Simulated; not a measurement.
Input for the program: R-CCSD(T)/cc-pVTZ on C2H2 (SMILES [C]=C).

Input for the program:
```yaml
crystal:
  periodic: [false, false, false]
  atoms:
    - {symbol: C, position_ang: [1.24150425, -0.06747769, -0.03193757]}
    - {symbol: C, position_ang: [-0.04700497, 0.00259315, 0.00120909]}
    - {symbol: H, position_ang: [-0.64807747, -0.90347244, 0.01354716]}
    - {symbol: H, position_ang: [-0.54642180, 0.96835698, 0.01718133]}
basis:
  gaussian:
    orbitals: cc-pVTZ
magnetization: {spin_polarized: false}
correlation: {method: ccsd_t, electrons: outside_noble_gas}
scf: {lower_state_search: off}
```

The log:

```
WARN dft: RAYON_NUM_THREADS=1 ignored (pool sized by the plan → 1); use --threads N
Functional definition: HF
these checks for a lower state are left out or cut short: stability, starts, cluster_reference, orbital_swaps, neighbouring_geometries, increment
integrals: 0.07 GiB planned
501 factors; integrals over basis functions are off by at most 1.2e-3 eV
mean field: 0.10 GiB planned
mean field evaluation 1: about -2088.2239 eV, gradient 2.2e1 eV
mean field evaluation 2: about -2088.2272 eV, gradient 2.2e1 eV
mean field evaluation 4: about -2089.6256 eV, gradient 2.6e0 eV
mean field evaluation 8: about -2089.6693 eV, gradient 1.3e-3 eV
mean field -2089.66929399 eV, -76.7939301254 hartree, gradient 2.4e-6 eV, S^2 0.000000; 0 other end points of the search recorded, 0 dependent functions left out
2 core orbitals not correlated
reference -2089.66929399 eV, -76.7939301254 hartree; 5, 5 occupied and 81, 81 virtual orbitals, 501 factors
second order -7.67435336 eV of doubles, -0.00000000 eV of singles
coupled cluster: 0.18 GiB planned
cycle   1  -8.06006022 eV  change   -3.9e-1 eV  update   7.5e-2
cycle   2  -8.33297977 eV  change   -2.7e-1 eV  update   2.7e-2
cycle   3  -8.40249753 eV  change   -7.0e-2 eV  update   1.4e-2
cycle   4  -8.39929672 eV  change    3.2e-3 eV  update   4.0e-3
cycle   5  -8.39954813 eV  change   -2.5e-4 eV  update   1.6e-3
cycle   6  -8.39981665 eV  change   -2.7e-4 eV  update   5.6e-4
cycle   7  -8.39975083 eV  change    6.6e-5 eV  update   1.7e-4
cycle   8  -8.39981558 eV  change   -6.5e-5 eV  update   5.1e-5
cycle   9  -8.39981026 eV  change    5.3e-6 eV  update   1.5e-5
cycle  10  -8.39981017 eV  change    8.8e-8 eV  update   5.6e-6
perturbative correction -0.38421020 eV, -0.0141194644 hartree
Total energy: -2098.45331436 eV, -77.1167369198 hartree
Checks for a lower state left out: stability, starts, cluster_reference, orbital_swaps, neighbouring_geometries, increment
```

Self-consistency was reached.

Cost: roughly 1.8 core-seconds.
